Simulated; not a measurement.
# Na on Pt(111): change of the work function, part 2 of 2

How does one ordered layer of Na (fcc site) change the work function of Pt(111), and what dipole does each adsorbate carry?

Plane-wave DFT, PBE, built-in PAW.

So far, work function, upper face (eV): step 2 (the clean slab) 5.70; step 3 (the covered slab) 1.67; step 5 (the slab at 0.25 ML, atoms frozen) 1.67; step 6 (the substrate of the 0.25 ML cell alone) 5.71; step 7 (the adsorbate layer of the 0.25 ML cell alone) 2.88.

## Step 8: Where the charge went at 0.25 ML

This step: plane-wave DFT, PBE, built-in PAW; density difference on adsorption.

The densities of the parts are taken from that of the whole and averaged over planes; the first moment of what is left gives the step in the potential.

This step gave:

```yaml
largest_charge_moved: 0.01109 e/Å²
potential_step_from_the_moved_charge: -4.029 eV
```

The electron density difference oscillates, so the rows of the table below give means over windows of 1 Å about each position, cut where the curve ends. Its maxima inside the range that stand out by 2 % of the span (Å: e/Å³): 8.6: 3.2e-4, 10.8: 5.6e-4, 11.7: 2.7e-4, 13.4: 2.3e-4, 14.1: 0.00158, 15.4: -7.1e-4, 16.0: 9.5e-4, 17.0: 0.0159. Its minima: 9.9: -2.4e-4, 11.2: -8.4e-4, 13.0: -3.5e-4, 13.7: -2.1e-4, 15.0: -0.00231, 15.7: -0.00233, 16.3: -0.00472, 19.1: -0.00575.

Planar mean, whole system less its parts. Electron density difference against z; means over each step:

| z (Å) | electron density difference (e/Å³) |
| --- | --- |
| 6 | -1.2e-6 |
| 7 | -2.5e-5 |
| 8 | -5.1e-5 |
| 9 | 1.1e-4 |
| 10 | -1.0e-4 |
| 11 | -3.7e-5 |
| 12 | 1.5e-4 |
| 13 | -8.4e-5 |
| 14 | 6.4e-4 |
| 15 | -0.00146 |
| 16 | -0.00163 |
| 17 | 0.0116 |
| 18 | 8.1e-4 |
| 19 | -0.00516 |
| 20 | -0.00354 |
| 21 | -9.7e-4 |
| 22 | -1.8e-4 |
| 23 | -2.5e-5 |
| 24 | -2.0e-6 |
| 25 | 2.3e-7 |

Planar mean, whole system less its parts. Electrons moved below z against z:

| z (Å) | electrons moved below z (e/Å²) |
| --- | --- |
| 6 | -2.9e-7 |
| 7 | -7.6e-6 |
| 8 | -8.8e-5 |
| 9 | -1.9e-5 |
| 10 | -5.7e-5 |
| 11 | 1.1e-4 |
| 12 | -1.2e-5 |
| 13 | -6.7e-5 |
| 14 | 2.0e-4 |
| 15 | -3.3e-4 |
| 16 | -0.00135 |
| 17 | 0.00348 |
| 18 | 0.0111 |
| 19 | 0.00712 |
| 20 | 0.00225 |
| 21 | 4.4e-4 |
| 22 | 6.6e-5 |
| 23 | 6.1e-6 |
| 24 | -4.3e-7 |

## Step 9: The same run with other settings

This step: plane-wave DFT, PBE, built-in PAW.

System of this step: Na/Pt(111). The cell holds 17 atoms: 16 Pt and 1 Na. Its edges and angles: a = 5.544 Å, b = 5.544 Å, c = 27.643 Å, α = 90.0°, β = 90.0°, γ = 60.0°. Vacuum lies along c.

A run with a changed input: it repeats the earlier run at 0.25 ML with efield.dipole_correction from true to false and efield.amplitude to 0.05; its output block differs too.

input.yaml reads:

```yaml
crystal:
  lattice:
    - [5.5437171645, 1.0e-10, 0.0]
    - [2.7718585822, 4.8009998959, 0.0]
    - [0.0, 0.0, 27.6430424182]
  atoms:
    - { symbol: Pt, position: [0.0, 0.0, 0.3255792132] }
    - { symbol: Pt, position: [0.1666666667, 0.1666666667, 0.4074520049] }
    - { symbol: Pt, position: [0.3333333333, 0.3333333333, 0.4909001095] }
    - { symbol: Pt, position: [0.0, 0.0, 0.5753886715] }
    - { symbol: Pt, position: [0.0, 0.5, 0.3255792132] }
    - { symbol: Pt, position: [0.1666666667, 0.6666666667, 0.4074520049] }
    - { symbol: Pt, position: [0.3333333333, 0.8333333333, 0.4909001095] }
    - { symbol: Pt, position: [0.0, 0.5, 0.5753886715] }
    - { symbol: Pt, position: [0.5, 0.0, 0.3255792132] }
    - { symbol: Pt, position: [0.6666666667, 0.1666666667, 0.4074520049] }
    - { symbol: Pt, position: [0.8333333333, 0.3333333333, 0.4909001095] }
    - { symbol: Pt, position: [0.5, 0.0, 0.5753886715] }
    - { symbol: Pt, position: [0.5, 0.5, 0.3255792132] }
    - { symbol: Pt, position: [0.6666666667, 0.6666666667, 0.4074520049] }
    - { symbol: Pt, position: [0.8333333333, 0.8333333333, 0.4909001095] }
    - { symbol: Pt, position: [0.5, 0.5, 0.5753886715] }
    - { symbol: Na, position: [0.1666666667, 0.1666666667, 0.6744207868] }
kpoints:
  mp_grid: { grid: [6, 6, 1] }
hamiltonian:
  xc: pbe
scf:
  occupations: { method: fermi_dirac, width: 0.1 }
  convergence: { dr2_threshold: 1.0e-08 }
efield:
  axis: 3
  dipole_correction: false
  ramp_position: 0.97
  ramp_width: 0.06
  amplitude: 0.05
relax:
  f_tol: 0.02
  max_steps: 60
  constraints: [{ sites: [0, 1, 4, 5, 8, 9, 12, 13] }]
output:
  bader: true
  dos: { projected: true, e_range: [-8, 4] }
  write_potential: true
  write_density: true
  volumetric_format: npy
```

Command:

```console
dft run input.yaml --threads 4 --pin off --max-ram 6144MiB --backend cpu --events-out ev --progress --plain --runs-dir out
```

Elapsed: 3.4 min, on 4 threads of Arm Neoverse V1, shared host; peak memory 3.1 GiB; 13 min of CPU time.

| quantity | this run | earlier run | difference |
| --- | --- | --- | --- |
| dipole along the normal (e·Å) | 1.187 | 0.5868 | 0.60 |

The applied field differs between the two, so the dipoles differ in any case.

With the dipole correction off, the periodic images add a field of their own to the typed one.

These numbers are not those of the isolated slab.

## Step 10: Varying the input

System of this step: Pt(111). The cell holds 4 atoms: 4 Pt. Its edges and angles: a = 2.772 Å, b = 2.772 Å, c = 24.790 Å, α = 90.0°, β = 90.0°, γ = 60.0°. Vacuum lies along c.

Another changed input: it repeats the earlier run at 0 ML with efield.dipole_correction from true to false and efield.amplitude to 0.05.

input.yaml, the sections that differ from step 9:

```yaml
crystal:
  lattice:
    - [2.7718585823, 0.0, 0.0]
    - [1.3859292911, 2.4004999479, 0.0]
    - [0.0, 0.0, 24.7896391657]
  atoms:
    - { symbol: Pt, position: [0.0, 0.0, 0.3630549013] }
    - { symbol: Pt, position: [0.3333333333, 0.3333333333, 0.4543516338] }
    - { symbol: Pt, position: [0.6666666667, 0.6666666667, 0.5456483662] }
    - { symbol: Pt, position: [0.0, 0.0, 0.6369450987] }
kpoints:
  mp_grid: { grid: [12, 12, 1] }
relax:
  f_tol: 0.02
  max_steps: 60
  constraints: [{ sites: [0, 1] }]
output:
  write_potential: true
  write_density: true
  volumetric_format: npy
# hamiltonian, scf, efield: as in step 9
```

It took 17 s on 4 threads; peak memory 0.48 GiB; 67 s of CPU time.

| quantity | this run | earlier run | difference |
| --- | --- | --- | --- |
| dipole along the normal (e·Å) | 0.02888 | -0.001156 | 0.030 |

The applied field differs between the two, so the dipoles differ in any case.

With the dipole correction off, the periodic images add a field of their own to the typed one.

These numbers are not those of the isolated slab.

## Step 11: Results

```json
{
 "work function of the clean face": "5.70 eV",
 "work function at 0.25 ML": "1.67 eV",
 "dipole per adsorbate at 0.25 ML, positive end outwards": "2.84 D",
 "step of the potential from the moved charge at 0.25 ML, upper less lower side, atoms held": "-4.03 eV"
}
```

**Reading.** Na lowers the work function of Pt(111) at the lowest coverage, by 4.04 eV: the adsorbate layer has its positive end outwards. One coverage alone was completed, so no trend follows. The slab has 4 layers, at the tabulated experimental lattice constant, one starting site was run, and quantum-size effects of a slab this thin can reach one or two tenths of an eV.

[Logs are printed without paths, hosts, clocks, repeated set-up lines and the standing remarks that a program may print on its own settings, such as how far it seeks lower states.]

[Hosts, paths, dates, database ids (printed as entryN), source tags and the programs' standing remarks are cut or masked in the printed files.]

[Maps of the electrostatic potential energy from the program leave out the sawtooth potential of an applied field or a dipole correction, so their vacuum need not be flat; planar profiles and work functions include it.]
